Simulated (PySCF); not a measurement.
Gas-phase reaction: 2 SnF2 + SnCl4 ⇌ SnF4 + 2 SnCl2

Computed with PySCF and rigid-rotor harmonic-oscillator thermochemistry at 1 bar. † marks an energy on the PBE0/def2-TZVP geometry and frequencies; other levels use their own. MP2 and CCSD(T) freeze the core. All species are closed-shell singlets. Sn: scalar-relativistic def2 core potential, no spin-orbit coupling. MP2 isn't extrapolated to the basis-set limit. CCSD(T) isn't extrapolated to the basis-set limit.

```csv
level,"ΔH°(298 K), kJ"
CCSD(T)/def2-TZVPP†,51
HF/def2-TZVP†,34
MP2/def2-TZVPP†,55
PBE/def2-TZVP†,___
PBE0/def2-QZVP†,47
PBE0/def2-TZVP,___
ωB97X-V/def2-TZVP†,___
```

**Question.** Some entries are withheld; supply them.

**Answer.** 
- PBE/def2-TZVP†, ΔH°(298 K), kJ: 50
- PBE0/def2-TZVP, ΔH°(298 K), kJ: 48
- ωB97X-V/def2-TZVP†, ΔH°(298 K), kJ: 61
